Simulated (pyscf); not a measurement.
Optimised with ωB97X-D3(BJ)/def2-SVP in PySCF.

Problem. PBE/def2-TZVP puts the barrier of I–SiH₂–I (SMILES I[SiH2]I) + H₂ (SMILES [H][H]) -> H₃Si–I (SMILES [SiH3]I) + HI (SMILES I) (four-centre exchange; singlet surface; I–Si, H–H broken, H–Si, H–I formed) at 2.05 eV and the reaction energy at +0.63 eV, from the separated reactants. What do B3LYP-D3(BJ)/def2-TZVP, M06-2X/def2-TZVP, ωB97M-D3(BJ)/def2-TZVP give on the same structures?

Solution. B3LYP-D3(BJ): ΔE‡ = 2.26 eV, ΔE = +0.64 eV; M06-2X: ΔE‡ = 2.36 eV, ΔE = +0.73 eV; ωB97M-D3(BJ): ΔE‡ = 2.36 eV, ΔE = +0.57 eV. PBE's barrier lies under all of them, by 0.21 to 0.31 eV. Its reaction energy lies among theirs. Low barriers are usual for a GGA, whose delocalisation error favours stretched bonds. One saddle was located; it need not be the lowest between these sides. Elements past Kr carry the def2 core potentials, without spin-orbit coupling.
